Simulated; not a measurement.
# Band edges and screening of 1T-FeX₂ layers

How do lattice constant, gap, band edges against the vacuum and out-of-plane screening change with the anion?

How it was computed: unnamed code, plane waves with PAW datasets (the program's set soft_2), PBE with D3(BJ) or D4 dispersion as listed, spin-polarised where a moment is listed. Cell and atoms are relaxed, then single points with 18 Å of vacuum and a dipole correction give the bands along the symmetry path and the vacuum levels; the slope of the dipole p over the fields up to 0.1 V/Å along the normal (atoms held, so electronic screening alone; stronger fields, where run, are left out of the fit) is quoted as p/(ε₀AE), the thickness of a perfect conductor with the same dipole.

The runs side by side:

```tsv
layer	upper / lower face	dispersion	moment (μB a cell)	a (Å)	gap (eV)	ionisation energy (eV)	affinity (eV)	work function (eV)	vacuum step (eV)	outer atoms apart (Å)	equivalent conductor (Å)
1T-FeClBr	Cl / Br	D3	4.0	3.58	none	-	-	5.39	+0.27	2.91	4.44
1T-FeClI	Cl / I	D3	4.0	3.75	none	-	-	5.37	+0.61	2.99	4.76
1T-FeBrI	Br / I	D3	4.0	3.83	none	-	-	5.18	+0.40	3.12	5.07
1T-FeI2	I / I	D3	4.0	3.96	none	-	-	4.87	0.00	3.26	5.46
```

**Reading.** The rows are sorted by lattice constant, from 3.58 Å (1T-FeClBr) to 3.96 Å (1T-FeI2). Not one of the 4 layers has a gap over 0.05 eV. The equivalent conductor thickness less the distance between the outer atoms runs from +1.5 to +2.2 Å. The work functions of the gapless layers run from 4.87 eV (1T-FeI2) to 5.39 eV (1T-FeClBr). Layers without a mirror or inversion between their faces carry a dipole and a step between the vacuum levels, largest in 1T-FeClI, 0.61 eV. 1T-FeClBr, 1T-FeClI, 1T-FeBrI and 1T-FeI2 keep a moment.

Caveats: The layers are built from prototypes, and no phonons were run to test their stability; OH-capped layers and open-shell layers run without spin are not listed. Spin-orbit coupling is left out. In the rows with elements from Sb on, spin-orbit coupling can change gaps by tenths of an eV. Edges and work functions are for the upper face; the vacuum step is the upper vacuum level less the lower. Spin-polarised layers come from one ferromagnetic start in the smallest cell, without a Hubbard term, so a missing gap can be the functional's fault. The table is a selection: not every member that was run is listed.

Wall times in the study that this comes from, which may hold more runs than are used here (PBE-D3(BJ), spin-polarised, 3 atoms, cutoff 420 eV), on shared hosts:

| run | formula | k-mesh | hardware | runs | wall time |
| --- | --- | --- | --- | --- | --- |
| cell relaxation | FeBrCl | 12×12×1 | 2 threads of Intel Xeon 6975P-C (Granite Rapids) | 1 | 3 min |
| SCF, bands and DOS | FeBrCl | 18×18×1 | 2 threads of Intel Xeon 6975P-C (Granite Rapids) | 1 | 30 s |
| SCF and bands | FeBrCl | 18×18×1 | 2 threads of Intel Xeon 6975P-C (Granite Rapids) | 2 | 24 to 29 s each |
| cell relaxation | FeICl | 12×12×1 | 2 threads of Intel Xeon Platinum 8375C at 2.90GHz (Ice Lake) | 1 | 3.6 min |
| SCF, bands and DOS | FeICl | 18×18×1 | 2 threads of Intel Xeon Platinum 8375C at 2.90GHz (Ice Lake) | 1 | 47 s |
| SCF and bands | FeICl | 18×18×1 | 2 threads of Intel Xeon Platinum 8375C at 2.90GHz (Ice Lake) | 2 | 45 to 47 s each |
| cell relaxation | FeIBr | 12×12×1 | 2 threads of Arm Neoverse V2 | 1 | 5.6 min |
| SCF, bands and DOS | FeIBr | 18×18×1 | 2 threads of Arm Neoverse V2 | 1 | 50 s |
| SCF and bands | FeIBr | 18×18×1 | 2 threads of Arm Neoverse V2 | 2 | 48 to 49 s each |
| cell relaxation | FeI2 | 12×12×1 | 4 threads of Intel Xeon Platinum 8488C (Sapphire Rapids) | 1 | 2 min |
| SCF, bands and DOS | FeI2 | 18×18×1 | 4 threads of Intel Xeon Platinum 8488C (Sapphire Rapids) | 1 | 23 s |
| SCF and bands | FeI2 | 18×18×1 | 4 threads of Intel Xeon Platinum 8488C (Sapphire Rapids) | 2 | 23 s each |

[Logs are printed without paths, hosts, clocks, repeated set-up lines and the standing remarks that a program may print on its own settings, such as how far it seeks lower states.]
